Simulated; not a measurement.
Related cells compared by their band gap.

Cell A: SnO2 (anatase, I4₁/amd), 6 atoms in the cell; this is a structure built by hand that this text hasn't matched to a measured one, k-point mesh 10×10×10 on the run's own vectors.
```
SnO2
1.0
    0.00000    -4.05274     0.00000
    4.05274     0.00000     0.00000
   -2.02637     2.02637     5.18068
Sn O
2 4
Direct
  0.25000   0.75000   0.50000
  0.50000   0.50000   0.00000
  0.04758   0.54758   0.09516
  0.29758   0.29758   0.59516
  0.70242   0.70242   0.40484
  0.45242   0.95242   0.90484
```

Cell B: SnO2 (rutile, P4₂/mnm), 6 atoms in the cell, k-point mesh 10×8×8 on the run's own vectors.
```
CELL_PARAMETERS angstrom
      0.00000     0.00000     3.23784
      4.82793     0.00000     0.00000
      0.00000     4.82793     0.00000
ATOMIC_POSITIONS crystal
  Sn 0.00000 0.00000 0.00000
  Sn 0.50000 0.50000 0.50000
  O  0.00000 0.30658 0.30658
  O  0.50000 0.80658 0.19342
  O  0.50000 0.19342 0.80658
  O  0.00000 0.69342 0.69342
```

All numbers come from an electronic-structure code, plane waves with PAW, the program's default PAW set, cutoff 500 eV. The structures are at rest with PBE; other levels are single points on them. Neutral cells; Fermi-Dirac smearing of at most 0.05 eV in the solids, energies taken to zero width. The lattices are those relaxed with PBE, so at other levels the solids can be strained. The structures are the rest points that the relaxations reached, not proven lowest. Spin-orbit coupling is left out. A dispersion term ran beside these levels; it doesn't touch the electrons. Gaps are highest filled to lowest empty Kohn-Sham level on the run's k-point mesh, states of defects and surfaces included; edges off the mesh make the true gap smaller, and under 0.08 eV counts as none; a gap is called direct where the least direct separation is within 0.02 eV of it.

Predict the band gap (eV) of each cell with r2SCAN.


```tsv
system	r2SCAN
A	1.93 (indirect)
B	1.33 (direct)
```

With r2SCAN the value of A exceeds that of B by 0.6 eV.
